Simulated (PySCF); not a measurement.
Gas-phase reaction: SiH2(NH2)2 → 2 NH + SiH4

Computed with PySCF and rigid-rotor harmonic-oscillator thermochemistry at 1 bar. † marks an energy on the PBE0/def2-TZVP geometry and frequencies; other levels use their own. CCSD(T) freezes the core. 6-31G* has spherical d functions here. Open shells (unrestricted): NH (multiplicity 3); the rest are closed-shell singlets. B3LYP is the form with VWN-RPA correlation. SiH2(NH2)2: computed as isolated molecules; such fragments, hydroxides, amides, oligomers or adducts are transient or little studied in the gas. CCSD(T) isn't extrapolated to the basis-set limit.

```tsv
level	ΔH°(298 K), kJ
B3LYP/def2-TZVP†	851
BLYP/def2-TZVP†	(withheld)
CCSD(T)/def2-TZVPP†	(withheld)
HF/6-31G*	491
LDA/def2-TZVP†	1084
ωB97M-V/def2-TZVP†	(withheld)
```

**Question.** What belongs in the gaps?

**Answer.** 
- BLYP/def2-TZVP†, ΔH°(298 K), kJ: 848
- CCSD(T)/def2-TZVPP†, ΔH°(298 K), kJ: 854
- ωB97M-V/def2-TZVP†, ΔH°(298 K), kJ: 894
